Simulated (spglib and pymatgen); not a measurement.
Space group Cmcm (No. 63); a = 4.3010 Å, b = 10.7441 Å, c = 4.0248 Å, α = β = γ = 90.00°

```
atom  site  symmetry       x       y       z
----  ----  --------  ------  ------  ------
Ho      4c       m2m  0.0000  0.1388  0.2500
Ga      4c       m2m  0.0000  0.4245  0.2500
```

### Question
Generate every atomic position in the conventional cell.

### Answer
8 atoms, in fractional coordinates:

```csv
atom,x,y,z
Ho,0.0000,0.1388,0.2500
Ho,0.0000,0.8612,0.7500
Ho,0.5000,0.3612,0.7500
Ho,0.5000,0.6388,0.2500
Ga,0.0000,0.4245,0.2500
Ga,0.0000,0.5755,0.7500
Ga,0.5000,0.0755,0.7500
Ga,0.5000,0.9245,0.2500
```

The structure is the DFT-relaxed one (GGA, GGA+U or r2SCAN) of Materials Project entry mp-1018073. Worked out with spglib and pymatgen to 0.01 Å.
